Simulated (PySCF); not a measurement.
Gas-phase reaction: B2H6 + 2 C3H6 (cyclic) ⇌ 2 B(CH3)3

Method: PySCF energies plus ideal-gas RRHO corrections (1 bar). † marks an energy on the PBE0/def2-TZVP geometry and frequencies; other levels use their own. 6-31G* has spherical d functions here. All species are closed-shell singlets. B3LYP is the form with VWN-RPA correlation.

HF/6-31G* gives ΔH°(298 K) = -409 kJ.

What do B3LYP/6-31G*, ωB97X-V/def2-TZVP†, PBE/def2-SVP give?

B3LYP/6-31G*: -367 kJ; ωB97X-V/def2-TZVP†: -367 kJ; PBE/def2-SVP: -353 kJ. For scale, ΔH°(298 K) is -409 kJ at this level, -380 kJ at ωB97M-V/def2-TZVP†, and runs from -409 to -350 kJ over the 18 levels computed († marks an energy on the PBE0/def2-TZVP geometry).
